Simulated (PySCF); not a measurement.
C2H6BBr. Atoms are numbered in the order given.

```xyz
10

B     -0.4315    -0.6158    -0.2060
H     -1.0121    -1.5905     0.2065
Br     0.2591     0.5560     1.1383
C     -0.2981    -0.2690    -1.7173
C     -0.3867    -1.4457    -2.6847
H      0.5894     0.3573    -1.9068
H     -1.1557     0.4196    -1.8844
H     -1.2979    -2.0396    -2.5144
H      0.4708    -2.1260    -2.5662
H     -0.3974    -1.1128    -3.7336
```

Coordinates come from a PBE0-D3(BJ)/def2-SVP optimisation. The values are those of a single conformer.

Computed with PBE/def2-TZVP (PySCF).

ESP charges are fitted to the potential on shells at 1.4 to 2.0 van der Waals radii. Atomic charges (e):

```
atom    IAO  ESP fit
----  -----  -------
B1     0.04     0.07
H2     0.02    -0.05
Br3    0.00    -0.13
C4    -0.41     0.21
C5    -0.42    -0.30
H6     0.16    -0.03
H7     0.18     0.01
H8     0.14     0.07
H9     0.14     0.08
H10    0.15     0.06
```

Computed Mayer and Wiberg (Löwdin basis) orders of the bonds:
| bond | Mayer | Wiberg |
|---|---|---|
| B1–H2 | 0.98 | 0.89 |
| B1–Br3 | 1.35 | 2.14 |
| B1–C4 | 1.07 | 1.35 |
| C4–C5 | 0.99 | 1.27 |
| C4–H6 | 0.93 | 0.80 |
| C4–H7 | 0.89 | 0.76 |
| C5–H8 | 0.97 | 0.90 |
| C5–H9 | 0.97 | 0.90 |
| C5–H10 | 0.96 | 0.91 |
